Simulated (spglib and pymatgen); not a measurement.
Space group Fd-3m, origin choice 1 (No. 227); a = b = c = 7.016 Å, α = β = γ = 90.00°

```csv
atom,site,symmetry,x,y,z
Zr,8a,-43m,0.0000,0.0000,0.0000
Mn,16d,.-3m,0.6250,0.6250,0.6250
```

Task: List the spots of the zero-order Laue zone for the beam along [101].

Result: one of each Friedel pair, out to 0.81 1/Å (kinematic intensities, thin crystal, no double diffraction; above 0.5 % of the strongest):

```json
[
 {"hkl": "2 0 -2", "g (1/Å)": "0.403", "d (Å)": "2.481", "I (%)": "69"},
 {"hkl": "1 3 -1", "g (1/Å)": "0.473", "d (Å)": "2.116", "I (%)": "100"},
 {"hkl": "1 -3 -1", "g (1/Å)": "0.473", "d (Å)": "2.116", "I (%)": "100"},
 {"hkl": "2 2 -2", "g (1/Å)": "0.494", "d (Å)": "2.025", "I (%)": "91"},
 {"hkl": "2 -2 -2", "g (1/Å)": "0.494", "d (Å)": "2.025", "I (%)": "91"},
 {"hkl": "040", "g (1/Å)": "0.570", "d (Å)": "1.754", "I (%)": "6.0"},
 {"hkl": "2 4 -2", "g (1/Å)": "0.698", "d (Å)": "1.432", "I (%)": "22"},
 {"hkl": "2 -4 -2", "g (1/Å)": "0.698", "d (Å)": "1.432", "I (%)": "22"},
 {"hkl": "3 3 -3", "g (1/Å)": "0.741", "d (Å)": "1.350", "I (%)": "39"},
 {"hkl": "3 -3 -3", "g (1/Å)": "0.741", "d (Å)": "1.350", "I (%)": "39"},
 {"hkl": "1 5 -1", "g (1/Å)": "0.741", "d (Å)": "1.350", "I (%)": "39"},
 {"hkl": "1 -5 -1", "g (1/Å)": "0.741", "d (Å)": "1.350", "I (%)": "39"},
 {"hkl": "4 0 -4", "g (1/Å)": "0.806", "d (Å)": "1.240", "I (%)": "93"}
]
```

The structure is the DFT-relaxed one (GGA, GGA+U or r2SCAN) of Materials Project entry mp-2116. By spglib and pymatgen, symprec 0.01 Å.
